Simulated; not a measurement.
A run for the program: R-CCSD(T)/cc-pV(D+d)Z on CH6O2Si (SMILES CO[SiH2]O), a point of a torsion scan. Files ending in .json are basis or fitting sets from the Basis Set Exchange.

Input for the program:
```yaml
crystal:
  periodic: [false, false, false]
  atoms:
    - {symbol: C, position_ang: [1.42927165, -0.29894794, 0.11052978]}
    - {symbol: O, position_ang: [0.85495909, 0.97331918, 0.13124122]}
    - {symbol: Si, position_ang: [0.08630882, 1.77445315, -1.03746464]}
    - {symbol: O, position_ang: [0.98951045, 1.67378063, -2.39235967]}
    - {symbol: H, position_ang: [1.94263393, -0.48397963, -0.83473175]}
    - {symbol: H, position_ang: [2.14699464, -0.35915249, 0.93023827]}
    - {symbol: H, position_ang: [0.66095763, -1.06452065, 0.25036315]}
    - {symbol: H, position_ang: [-1.23333648, 1.21120515, -1.33624876]}
    - {symbol: H, position_ang: [0.05700887, 3.11141941, -0.47175925]}
    - {symbol: H, position_ang: [0.72556652, 2.10582934, -3.19809117]}
basis:
  gaussian:
    orbitals: cc-pV_D+d_Z.json
magnetization: {spin_polarized: false}
correlation: {method: ccsd_t, electrons: outside_noble_gas}
scf: {lower_state_search: off}
```

Question: Give the final energy of this run.

Answer: -480.7739 hartree (reference determinant -480.1057, T1 diagnostic 0.011).

Question: How many basis functions does it have, and what does it roughly cost on one machine?

Answer: 95 functions; roughly 8 core-seconds.
